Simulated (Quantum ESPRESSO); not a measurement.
Field gradients of Rb$_{2}$LiLaCl$_{6}$ from the PAW reconstruction of the field gradient on a scalar-relativistic PBE ground state (a modified build of Quantum ESPRESSO, JTH datasets). The input of pw.x:

```
&CONTROL
  calculation = 'scf'
  prefix = 'x'
  pseudo_dir = './pseudo'
  outdir = './out'
  tprnfor = .true.
/
&SYSTEM
  ibrav = 0
  nat = 10
  ntyp = 4
  ecutwfc = 60
  ecutrho = 240
  occupations = 'fixed'
  nbnd = 41
/
&ELECTRONS
  conv_thr = 1e-11
/
ATOMIC_SPECIES
Rb 85.468 Rb.GGA_PBE-JTH.UPF
Li 6.940 Li.GGA_PBE-JTH.UPF
La 138.905 La.GGA_PBE-JTH.UPF
Cl 35.450 Cl.GGA_PBE-JTH.UPF
CELL_PARAMETERS angstrom
    0.000000000000     5.364815000000     5.364815000000
    5.364815000000     0.000000000000     5.364815000000
    5.364815000000     5.364815000000     0.000000000000
ATOMIC_POSITIONS crystal
Rb     0.750000000000     0.750000000000     0.750000000000
Rb     0.250000000000     0.250000000000     0.250000000000
Li     0.500000000000     0.500000000000     0.500000000000
La     0.000000000000     0.000000000000     0.000000000000
Cl     0.742100000000     0.257900000000     0.257900000000
Cl     0.257900000000     0.742100000000     0.742100000000
Cl     0.257900000000     0.742100000000     0.257900000000
Cl     0.742100000000     0.257900000000     0.742100000000
Cl     0.257900000000     0.257900000000     0.742100000000
Cl     0.742100000000     0.742100000000     0.257900000000
K_POINTS automatic
4 4 4 0 0 0
```
The cell comes from the Materials Project (a computed structure). It is Rb2LiLaCl6 in Fm-3m; whether this form has been observed was not checked. Stability against distortions was not tested. The run has no spin polarisation.

Vzz is the sum of three terms, each taken along its main axis: the smooth valence density, the ions (nucleus and frozen core) with the augmentation charges of all other spheres, and the all-electron minus smooth density in the atom's own sphere. The split hangs on the datasets.  Cores are frozen. Against all-electron runs on small test molecules, this scheme's |Vzz| missed by −3 to −9 % on Cl.

```tsv
site	smooth valence density	ions and other spheres	own sphere	Vzz (a.u.)
Cl (atoms 5, 6, 7, 8, 9, 10)	-0.168	0.180	[?]	[?]
```

### Question
Some entries are withheld; supply them.

### Answer

- Cl (atoms 5, 6, 7, 8, 9, 10), own sphere: 0.251
- Cl (atoms 5, 6, 7, 8, 9, 10), Vzz (a.u.): 0.264
